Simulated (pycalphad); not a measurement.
An equivalent pycalphad script:

```python
from pycalphad import Database, equilibrium, calculate, variables as v
import numpy as np
db = Database('COST507.tdb')
comps = ['MO', 'TI', 'VA']
phases = ['BCC_A2', 'HCP_A3', 'LIQUID']
eq = equilibrium(db, comps, phases, {v.X('TI'): 0.396, v.T: np.arange(3100, 499, -75), v.P: 101325, v.N: 1}, output=['HM', 'SM'])
```

Computed with pycalphad from the COST 507 light-alloy database (1999), at 1 atm. These are 1990s assessments: newer ones move some temperatures and phases. Phase fractions are per mole of atoms. Kinetics are ignored, which matters at the lower temperatures.

Results at three of the temperatures:

```
T = 1750.00 K, P = 101325 Pa, N = 1 mol of atoms
G = -106788 J/mol, H = 44934 J/mol, S = 86.70 J/(mol K)  (SER reference)
chemical potentials (J/mol): Mo -100988, Ti -115634
phase             fraction      x(Mo)      x(Ti)
BCC_A2              1.0000     0.6040     0.3960
```

```
T = 1375.00 K, P = 101325 Pa, N = 1 mol of atoms
G = -75700 J/mol, H = 32830 J/mol, S = 78.93 J/(mol K)  (SER reference)
chemical potentials (J/mol): Mo -71844, Ti -81581
phase             fraction      x(Mo)      x(Ti)
BCC_A2              1.0000     0.6040     0.3960
```

```
T = 775.00 K, P = 101325 Pa, N = 1 mol of atoms
G = -32912 J/mol, H = 15463 J/mol, S = 62.42 J/(mol K)  (SER reference)
chemical potentials (J/mol): Mo -32151, Ti -34074
phase             fraction      x(Mo)      x(Ti)
BCC_A2              1.0000     0.6040     0.3960
```

Changes of the phase set, refined by bisection:

| T (K) | phases above | phases below |
|---|---|---|
| 2573.1 | LIQUID | BCC_A2 + LIQUID |
| 2435.5 | BCC_A2 + LIQUID | BCC_A2 |

BCC_A2 is bcc.
